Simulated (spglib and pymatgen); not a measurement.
LiEu$_{2}$CBr$_{3}$N$_{2}$ structure problem

Space group Fd-3m, origin choice 1 (No. 227); a = b = c = 14.618 Å, α = β = γ = 90.00°

| atom | site | symmetry | x | y | z |
|---|---|---|---|---|---|
| Li | 16d | .-3m | 0.6250 | 0.6250 | 0.6250 |
| Eu | 32e | .3m | 0.3463 | 0.3463 | 0.3463 |
| C | 16c | .-3m | 0.1250 | 0.1250 | 0.1250 |
| Br | 48f | 2.mm | 0.0000 | 0.0000 | 0.3025 |
| N | 32e | .3m | 0.0762 | 0.0762 | 0.0762 |

### Question
Which lines does a powder of this crystal give with Fe Kα radiation (λ = 1.93735 Å)?

### Answer
Simulated powder pattern, Fe Kα, λ = 1.93735 Å (kinematic, ideal powder, no thermal factors, no anomalous dispersion; the 30 strongest lines at most, above 1 %, up to 2θ = 90°):

| 2θ (°) | I/Imax (%) | hkl |
|---|---|---|
| 13.18 | 8.9 | (111) |
| 25.39 | 4.4 | (311) |
| 26.54 | 43 | (222) |
| 30.74 | 2.4 | (400) |
| 37.89 | 23 | (422) |
| 40.28 | 100 | (511)+(333) |
| 44.03 | 38 | (440) |
| 46.85 | 7.2 | (442) |
| 49.55 | 2.0 | (620) |
| 52.15 | 6.4 | (622) |
| 54.66 | 1.0 | (444) |
| 56.49 | 8.1 | (711)+(551) |
| 59.46 | 2.7 | (642) |
| 61.19 | 27 | (731)+(553) |
| 64.03 | 1.1 | (800) |
| 66.25 | 1.1 | (644) |
| 68.43 | 27 | (660)+(822) |
| 70.04 | 11 | (555)+(751) |
| 74.27 | 2.0 | (911)+(753) |
| 74.79 | 11 | (842) |
| 76.87 | 1.7 | (664) |
| 78.41 | 2.7 | (931) |
| 82.50 | 12 | (933)+(755) |
| 85.03 | 8.3 | (10 2 0)+(862) |
| 86.54 | 20 | (773)+(951) |

Structure: Materials Project mp-568863, relaxed with DFT. (spglib and pymatgen; tolerance 0.01 Å.)
